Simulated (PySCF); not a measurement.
Gas-phase reaction: TaCl3NH + 2 Cl + 2 H → TaCl5 + NH3

Energies from PySCF (xtb for GFN2), thermal terms from the rigid-rotor harmonic-oscillator model, ideal gas at 1 bar. † marks an energy on the PBE0/def2-TZVP geometry and frequencies; other levels use their own. CCSD(T) freezes the core. Open shells (unrestricted): Cl (multiplicity 2, electronic degeneracy 6), H (multiplicity 2); the rest are closed-shell singlets. GFN2 has no spin-polarisation term. Spin-orbit splitting is ignored; it lowers the true energy and changes the entropy of Cl. Ta: scalar-relativistic def2 core potential, no spin-orbit coupling. TaCl3NH: computed as isolated molecules; such fragments, hydroxides, amides, oligomers or adducts are transient or little studied in the gas. CCSD(T) isn't extrapolated to the basis-set limit. The harmonic model lacks anharmonicity and excited electronic states, which grow with temperature; levels with a mode under 35 cm⁻¹ are left out. Soft modes under 120 cm⁻¹ make the harmonic entropy rough for TaCl3NH, TaCl5.

```
level               ΔE electronic, kJ  ΔH°(298 K), kJ  ΔS°(298 K), J/K  ΔG°(1600 K), kJ
------------------  -----------------  --------------  ---------------  ---------------
BLYP/def2-TZVP†                 -1005            -954             -335             -382
CCSD(T)/def2-SVP†                -951            -900             -335             -328
GFN2-xTB                        -1231           -1182             -329             -620
HF/def2-TZVP†                    -770            -719             -335             -147
M06-2X/def2-TZVP†               -1033            -982             -335             -410
PBE/def2-SVP                    -1039            -990             -335             -418
PBE/def2-TZVP†                  -1046            -995             -335             -423
PBE0/def2-QZVP†                 -1042            -991             -335             -419
PBE0/def2-TZVP                  -1034            -982             -335             -410
r2SCAN/def2-TZVP†               -1059           -1008             -335             -436
ωB97M-V/def2-TZVP†              -1051           -1000             -335             -428
```
ΔH° is lowest at GFN2-xTB and highest at HF/def2-TZVP†. No reference value is set beside these.
